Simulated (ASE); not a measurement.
Pair distribution function (C-Si) of SiC (zinc blende; 3C polytype), cell Si32C32, with the crystal as the starting point [in the run: it stayed crystalline; mean temperature 1458 K (target 1500 K); density 3.13 g/cm³, volume +3 % from the start crystal's; mean pressure -0.4 GPa against a target of 0], from MD at 1458 K. The numbers are results of the machine-learned potential CHGNet 0.3.0 run with ASE, not measurements. Volume per atom 10.64 Å³, mean pressure -0.4 GPa. 

```json
[
 {"r (Å)": "1.14", "g(r)": "0.00"},
 {"r (Å)": "1.18", "g(r)": "0.00"},
 {"r (Å)": "1.22", "g(r)": "0.00"},
 {"r (Å)": "1.26", "g(r)": "0.00"},
 {"r (Å)": "1.30", "g(r)": "0.00"},
 {"r (Å)": "1.34", "g(r)": "0.00"},
 {"r (Å)": "1.38", "g(r)": "0.00"},
 {"r (Å)": "1.42", "g(r)": "0.00"},
 {"r (Å)": "1.46", "g(r)": "0.00"},
 {"r (Å)": "1.50", "g(r)": "0.00"},
 {"r (Å)": "1.54", "g(r)": "0.00"},
 {"r (Å)": "1.58", "g(r)": "0.00"},
 {"r (Å)": "1.62", "g(r)": "0.03"},
 {"r (Å)": "1.66", "g(r)": "0.16"},
 {"r (Å)": "1.70", "g(r)": "0.66"},
 {"r (Å)": "1.74", "g(r)": "1.91"},
 {"r (Å)": "1.78", "g(r)": "3.78"},
 {"r (Å)": "1.82", "g(r)": "5.56"},
 {"r (Å)": "1.86", "g(r)": "7.11"},
 {"r (Å)": "1.90", "g(r)": "7.41"},
 {"r (Å)": "1.94", "g(r)": "6.60"},
 {"r (Å)": "1.98", "g(r)": "5.25"},
 {"r (Å)": "2.02", "g(r)": "3.28"},
 {"r (Å)": "2.06", "g(r)": "2.25"},
 {"r (Å)": "2.10", "g(r)": "1.18"},
 {"r (Å)": "2.14", "g(r)": "0.63"},
 {"r (Å)": "2.18", "g(r)": "0.30"},
 {"r (Å)": "2.22", "g(r)": "0.17"},
 {"r (Å)": "2.26", "g(r)": "0.08"},
 {"r (Å)": "2.30", "g(r)": "0.03"},
 {"r (Å)": "2.34", "g(r)": "0.02"},
 {"r (Å)": "2.38", "g(r)": "0.00"},
 {"r (Å)": "2.42", "g(r)": "0.00"},
 {"r (Å)": "2.46", "g(r)": "0.00"},
 {"r (Å)": "2.50", "g(r)": "0.00"},
 {"r (Å)": "2.54", "g(r)": "0.00"},
 {"r (Å)": "2.58", "g(r)": "0.00"},
 {"r (Å)": "2.62", "g(r)": "0.00"},
 {"r (Å)": "2.66", "g(r)": "0.00"},
 {"r (Å)": "2.70", "g(r)": "0.00"},
 {"r (Å)": "2.74", "g(r)": "0.00"},
 {"r (Å)": "2.78", "g(r)": "0.00"},
 {"r (Å)": "2.82", "g(r)": "0.00"},
 {"r (Å)": "2.86", "g(r)": "0.00"},
 {"r (Å)": "2.90", "g(r)": "0.00"},
 {"r (Å)": "2.94", "g(r)": "0.00"},
 {"r (Å)": "2.98", "g(r)": "0.00"},
 {"r (Å)": "3.02", "g(r)": "0.00"},
 {"r (Å)": "3.06", "g(r)": "0.01"},
 {"r (Å)": "3.10", "g(r)": "0.03"},
 {"r (Å)": "3.14", "g(r)": "0.07"},
 {"r (Å)": "3.18", "g(r)": "0.10"},
 {"r (Å)": "3.22", "g(r)": "0.19"},
 {"r (Å)": "3.26", "g(r)": "0.36"},
 {"r (Å)": "3.30", "g(r)": "0.52"},
 {"r (Å)": "3.34", "g(r)": "0.86"},
 {"r (Å)": "3.38", "g(r)": "1.14"},
 {"r (Å)": "3.42", "g(r)": "1.54"},
 {"r (Å)": "3.46", "g(r)": "2.09"},
 {"r (Å)": "3.50", "g(r)": "2.44"},
 {"r (Å)": "3.54", "g(r)": "2.97"},
 {"r (Å)": "3.58", "g(r)": "3.29"},
 {"r (Å)": "3.62", "g(r)": "3.44"},
 {"r (Å)": "3.66", "g(r)": "3.40"},
 {"r (Å)": "3.70", "g(r)": "3.35"},
 {"r (Å)": "3.74", "g(r)": "3.04"},
 {"r (Å)": "3.78", "g(r)": "2.58"},
 {"r (Å)": "3.82", "g(r)": "2.11"},
 {"r (Å)": "3.86", "g(r)": "1.56"},
 {"r (Å)": "3.90", "g(r)": "1.14"},
 {"r (Å)": "3.94", "g(r)": "0.82"},
 {"r (Å)": "3.98", "g(r)": "0.54"},
 {"r (Å)": "4.02", "g(r)": "0.29"},
 {"r (Å)": "4.06", "g(r)": "0.18"},
 {"r (Å)": "4.10", "g(r)": "0.11"},
 {"r (Å)": "4.14", "g(r)": "0.05"},
 {"r (Å)": "4.18", "g(r)": "0.03"},
 {"r (Å)": "4.22", "g(r)": "0.01"},
 {"r (Å)": "4.26", "g(r)": "0.01"},
 {"r (Å)": "4.30", "g(r)": "0.02"},
 {"r (Å)": "4.34", "g(r)": "0.04"}
]
```

**Question.** From these data, give where the first shell ends and the number of neighbours in it.

**Answer.** g is nil from 2.4 to 3.0 Å, so any cut there serves; 4.0 Si round each C and 4.0 C round each Si in the shell, from n = 4πρ∫r²g(r)dr.
